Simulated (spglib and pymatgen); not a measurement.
```cif
data_Cu4Ge4Sr2
_chemical_formula_sum 'Sr2 Cu4 Ge4'
_space_group_name_H-M_alt 'I4/mmm'
_space_group_IT_number 139
_space_group_name_Hall '-I 4 2'
_cell_length_a 4.24251
_cell_length_b 4.24251
_cell_length_c 10.23336
_cell_angle_alpha 90.000
_cell_angle_beta 90.000
_cell_angle_gamma 90.000
loop_
_atom_site_label
_atom_site_type_symbol
_atom_site_symmetry_multiplicity
_atom_site_Wyckoff_symbol
_atom_site_fract_x
_atom_site_fract_y
_atom_site_fract_z
_atom_site_occupancy
Sr1 Sr 2 a 0.00000 0.00000 0.00000 1
Cu1 Cu 4 d 0.00000 0.50000 0.25000 1
Ge1 Ge 4 e 0.00000 0.00000 0.37302 1
```

**Question.** What layers does a cut along (100) meet, and what is the surface unit cell?

**Answer.** Surface mesh 4.243 Å × 10.233 Å, angle 90.0°, area 43.42 Å². The stacking repeats (up to a lateral shift) every 2.121 Å. Layers (atoms within 0.1 Å grouped), per mesh:

| layer | height (Å) | atoms | gap to next (Å) |
|---|---|---|---|
| 1 | 0.00 | Cu2 Ge2 Sr | 2.12 |

The structure is the DFT-relaxed one (GGA, GGA+U or r2SCAN) of Materials Project entry mp-3241. By spglib and pymatgen, symprec 0.01 Å.
